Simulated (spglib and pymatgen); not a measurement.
Space group Pnna (No. 52); a = 7.2109 Å, b = 9.5832 Å, c = 9.5771 Å, α = 90.00°, β = 90.00°, γ = 90.00°

| atom | site | symmetry | x | y | z |
|---|---|---|---|---|---|
| Ga | 4c | ..2 | 0.2500 | 0.0000 | 0.1821 |
| Ga | 4d | 2.. | 0.8423 | 0.2500 | 0.2500 |
| Cl | 8e | 1 | 0.1701 | 0.1798 | 0.0542 |
| Cl | 8e | 1 | 0.0063 | 0.5414 | 0.1881 |

Expand the sites to the full conventional cell.

24 atoms, in fractional coordinates:

```
atom       x       y       z
----  ------  ------  ------
Ga    0.2500  0.0000  0.1821
Ga    0.2500  0.5000  0.3179
Ga    0.7500  0.0000  0.8179
Ga    0.7500  0.5000  0.6821
Ga    0.1577  0.7500  0.7500
Ga    0.3423  0.2500  0.7500
Ga    0.6577  0.7500  0.2500
Ga    0.8423  0.2500  0.2500
Cl    0.1701  0.1798  0.0542
Cl    0.1701  0.3202  0.4458
Cl    0.3299  0.6798  0.4458
Cl    0.3299  0.8202  0.0542
Cl    0.6701  0.1798  0.9458
Cl    0.6701  0.3202  0.5542
Cl    0.8299  0.6798  0.5542
Cl    0.8299  0.8202  0.9458
Cl    0.0063  0.5414  0.1881
Cl    0.0063  0.9586  0.3119
Cl    0.4937  0.0414  0.3119
Cl    0.4937  0.4586  0.1881
Cl    0.5063  0.5414  0.8119
Cl    0.5063  0.9586  0.6881
Cl    0.9937  0.0414  0.6881
Cl    0.9937  0.4586  0.8119
```

The structure is the DFT-relaxed one (GGA, GGA+U or r2SCAN) of Materials Project entry mp-568848. By spglib and pymatgen, symprec 0.01 Å.
